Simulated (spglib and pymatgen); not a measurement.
# Dy2CdTe4 structure problem

```yaml
crystal:
  lattice:
    - [0.00000, 6.32065, 6.32065]
    - [6.32065, 0.00000, 6.32065]
    - [6.32065, 6.32065, 0.00000]
  atoms:
    - { symbol: Dy, position: [0.12500, 0.62500, 0.62500] }
    - { symbol: Dy, position: [0.62500, 0.62500, 0.12500] }
    - { symbol: Dy, position: [0.62500, 0.12500, 0.62500] }
    - { symbol: Dy, position: [0.62500, 0.62500, 0.62500] }
    - { symbol: Cd, position: [0.25000, 0.25000, 0.25000] }
    - { symbol: Cd, position: [0.00000, 0.00000, 0.00000] }
    - { symbol: Te, position: [0.85733, 0.38089, 0.38089] }
    - { symbol: Te, position: [0.86911, 0.86911, 0.39267] }
    - { symbol: Te, position: [0.38089, 0.85733, 0.38089] }
    - { symbol: Te, position: [0.86911, 0.86911, 0.86911] }
    - { symbol: Te, position: [0.38089, 0.38089, 0.38089] }
    - { symbol: Te, position: [0.86911, 0.39267, 0.86911] }
    - { symbol: Te, position: [0.38089, 0.38089, 0.85733] }
    - { symbol: Te, position: [0.39267, 0.86911, 0.86911] }
```

Q: Compute the reciprocal basis b1, b2, b3 (a_i·b_j = 2π δ_ij).

A: rows in 1/Å:
```
-0.4970   0.4970   0.4970
 0.4970  -0.4970   0.4970
 0.4970   0.4970  -0.4970
```

Zone volume 0.4912 Å⁻³.

Q: Reduce the Γ-centred 4×4×4 Monkhorst–Pack mesh by symmetry and time reversal: how many points are left?

A: 8 of 64.

Coordinates from mp-1104560 of the Materials Project (computed, not measured). (spglib and pymatgen; tolerance 0.01 Å.)
